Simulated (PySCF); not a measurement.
Gas-phase reaction: BF + BH2F + F2 + 2 O ⇌ 2 BF2OH

Computed with PySCF and rigid-rotor harmonic-oscillator thermochemistry at 1 bar. † marks an energy on the PBE0/def2-TZVP geometry and frequencies; other levels use their own. MP2 and CCSD(T) freeze the core. 6-31G* has spherical d functions here. Open shells (unrestricted): O (multiplicity 3, electronic degeneracy 9); the rest are closed-shell singlets. Spin-orbit splitting is ignored; it lowers the true energy and changes the entropy of O. B3LYP is the form with VWN-RPA correlation. BH2F, BF2OH: computed as isolated molecules; such fragments, hydroxides, amides, oligomers or adducts are transient or little studied in the gas. MP2 isn't extrapolated to the basis-set limit; its ΔH°(298 K) is -2315.7 kJ in def2-SVP and -2346.3 kJ in def2-TZVPP. CCSD(T) isn't extrapolated to the basis-set limit; its ΔH°(298 K) is -2188.7 kJ in def2-SVP and -2217.2 kJ in def2-TZVPP. The harmonic model lacks anharmonicity and excited electronic states, which grow with temperature; levels with a mode under 35 cm⁻¹ are left out. Internal rotation in BF2OH is treated as a harmonic vibration of one conformer, which makes the entropy rough.

ΔH° and ΔS° at 298 K: B3LYP/6-31G* -2200 kJ, -404 J/K; B3LYP/def2-TZVP† -2226 kJ, -403 J/K; CCSD(T)/def2-TZVPP† -2217 kJ, -403 J/K; MP2/def2-TZVPP† -2346 kJ, -403 J/K; PBE/def2-SVP -2330 kJ, -403 J/K; PBE0/def2-QZVP† -2271 kJ, -403 J/K.

With the heat capacities included, give log10 K (1 bar) at 600, 1200, 1600, 1800, 2500 K from B3LYP/6-31G*, B3LYP/def2-TZVP†, CCSD(T)/def2-TZVPP†, MP2/def2-TZVPP†, PBE/def2-SVP, PBE0/def2-QZVP†.


| T (K) | B3LYP/6-31G* | B3LYP/def2-TZVP† | CCSD(T)/def2-TZVPP† | MP2/def2-TZVPP† | PBE/def2-SVP | PBE0/def2-QZVP† |
|---|---|---|---|---|---|---|
| 600 | 170.3 | 172.6 | 171.8 | 183.0 | 181.7 | 176.5 |
| 1200 | 74.4 | 75.6 | 75.2 | 80.8 | 80.1 | 77.5 |
| 1600 | 50.5 | 51.4 | 51.1 | 55.3 | 54.8 | 52.8 |
| 1800 | 42.5 | 43.3 | 43.0 | 46.8 | 46.4 | 44.6 |
| 2500 | 24.7 | 25.3 | 25.1 | 27.8 | 27.5 | 26.2 |
